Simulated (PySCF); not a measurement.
Gas-phase reaction: 4 C2H2 (acetylene) + 3 Si2H6 = 4 (CH3)2Si + 2 SiH

Method: PySCF energies plus ideal-gas RRHO corrections (1 bar). † marks an energy on the PBE0/def2-TZVP geometry and frequencies; other levels use their own. MP2 freezes the core. 6-31G* has spherical d functions here. Open shells (unrestricted): SiH (multiplicity 2, electronic degeneracy 4); the rest are closed-shell singlets. Spin-orbit splitting is ignored; it lowers the true energy and changes the entropy of SiH. No R ln 2 is added for the mirror-image form of (CH3)2Si. (CH3)2Si: computed as isolated molecules; such fragments, hydroxides, amides, oligomers or adducts are transient or little studied in the gas. MP2 isn't extrapolated to the basis-set limit; its ΔH°(298 K) is 206.4 kJ in def2-SVP and 218.8 kJ in def2-TZVPP. The harmonic model lacks anharmonicity and excited electronic states, which grow with temperature; levels with a mode under 35 cm⁻¹ are left out. Internal rotation in Si2H6, (CH3)2Si is treated as a harmonic vibration of one conformer, which makes the entropy rough.

ΔH° and ΔS° at 298 K: BLYP/def2-TZVP† 211 kJ, -38 J/K; HF/6-31G* 79 kJ, 0 J/K; HF/def2-TZVP† 194 kJ, -38 J/K; MP2/def2-SVP† 206 kJ, -38 J/K; MP2/def2-TZVPP† 219 kJ, -38 J/K; PBE/def2-SVP 102 kJ, -39 J/K.

Q: With the heat capacities included, give log10 K (1 bar) at 500, 600, 800, 1200, 2500 K from BLYP/def2-TZVP†, HF/6-31G*, HF/def2-TZVP†, MP2/def2-SVP†, MP2/def2-TZVPP†, PBE/def2-SVP.

A: 
```
T (K)  BLYP/def2-TZVP†  HF/6-31G*  HF/def2-TZVP†  MP2/def2-SVP†  MP2/def2-TZVPP†  PBE/def2-SVP
-----  ---------------  ---------  -------------  -------------  ---------------  ------------
500              -24.2       -8.4          -22.5          -23.7            -25.0         -12.9
600              -20.7       -7.2          -19.2          -20.3            -21.4         -11.3
800              -16.4       -5.7          -15.3          -16.1            -16.9          -9.3
1200             -12.3       -4.5          -11.6          -12.1            -12.7          -7.6
2500              -8.4       -3.5           -8.1           -8.3             -8.6          -6.0
```
